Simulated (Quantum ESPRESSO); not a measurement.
## Quadrupole interaction in NaAlSe₂ (changed cell)

```
AlNaSe2
1.0
   -3.81170     3.81170     3.17018
    3.81170    -3.81170     3.17018
    3.81170     3.81170    -3.17018
Na Al Se
2 2 4
Cartesian
  0.00000   0.00000   4.75527
  0.00000   0.00000   1.58509
  3.81170   0.00000   1.58509
  0.00000   3.81170   1.58509
  2.55674   1.25496   0.00000
  1.25496   2.55674   3.17018
  2.55674  -1.25496   3.17018
  1.25496   5.06666   0.00000
```
The cell was made here from a computed Materials Project entry: Se5 and its equivalents moved by 0.04 Å along (0.71, -0.71, 0.00), space group kept. The parent is NaAlSe2 in I4/mcm; whether this form has been observed was not checked. Stability against distortions was not tested.

Convention: |Vzz| is the largest principal value, η_Q = (Vxx − Vyy)/Vzz, |C_Q| = |eQVzz/h|. Cores are frozen. Against all-electron runs on small test molecules, this scheme's |Vzz| missed by −7 % on Al. Na, Se had no test against all-electron runs.

Quadrupole moments taken as inputs (sizes, barn, from the tables of PySCF and pymatgen): ²³Na 0.104, ²⁷Al 0.1466.

Task: What do the calculations give at each independent site (field gradients by a PBE PAW density (pw.x of a modified build of Quantum ESPRESSO, JTH datasets) with the all-electron reconstruction of Petrilli and co-workers, 30 Ha, k-mesh 5×5×5 through Γ)?

Result: 
```csv
site,site symmetry,Vzz (a.u.),η_Q,∣C_Q∣ (MHz)
"Na (atoms 1, 2)",422,0.058,0.00,1.43 (²³Na)
"Al (atoms 3, 4)",-42m,-0.107,0.00,3.69 (²⁷Al)
"Se (atoms 5, 6, 7, 8)",m2m,1.143,0.81,–
```
